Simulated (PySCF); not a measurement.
Gas-phase reaction: 2 TaCl₄NH₂ + 2 NH₂ = 2 TaCl₃NH + Cl₂ + 2 NH₃

Method: PySCF energies plus ideal-gas RRHO corrections (1 bar). † marks an energy on the PBE0/def2-TZVP geometry and frequencies. CCSD(T) freezes the core. Open shells (unrestricted): NH₂ (multiplicity 2); the rest are closed-shell singlets. B3LYP is the form with VWN-RPA correlation. Ta: scalar-relativistic def2 core potential, no spin-orbit coupling. TaCl₄NH₂, TaCl₃NH: computed as isolated molecules; such fragments, hydroxides, amides, oligomers or adducts are transient or little studied in the gas. CCSD(T) isn't extrapolated to the basis-set limit. The harmonic model lacks anharmonicity and excited electronic states, which grow with temperature; levels with a mode under 35 cm⁻¹ are left out. Soft modes under 120 cm⁻¹ make the harmonic entropy rough for TaCl₄NH₂, TaCl₃NH.

ΔH° and ΔS° at 298 K: B3LYP/def2-TZVP† -48 kJ, 131 J/K; BLYP/def2-TZVP† -74 kJ, 131 J/K; CCSD(T)/def2-SVP† -13 kJ, 131 J/K; HF/def2-TZVP† 120 kJ, 131 J/K.

**Question.** With the heat capacities included, give log10 K (1 bar) at 600, 800, 1000, 1400, 2500 K from B3LYP/def2-TZVP†, BLYP/def2-TZVP†, CCSD(T)/def2-SVP†, HF/def2-TZVP†.

**Answer.** 
| T (K) | B3LYP/def2-TZVP† | BLYP/def2-TZVP† | CCSD(T)/def2-SVP† | HF/def2-TZVP† |
|---|---|---|---|---|
| 600 | 10.8 | 13.0 | 7.8 | -3.8 |
| 800 | 9.6 | 11.2 | 7.3 | -1.4 |
| 1000 | 8.8 | 10.1 | 6.9 | 0.0 |
| 1400 | 7.8 | 8.7 | 6.5 | 1.5 |
| 2500 | 6.5 | 7.0 | 5.8 | 3.0 |
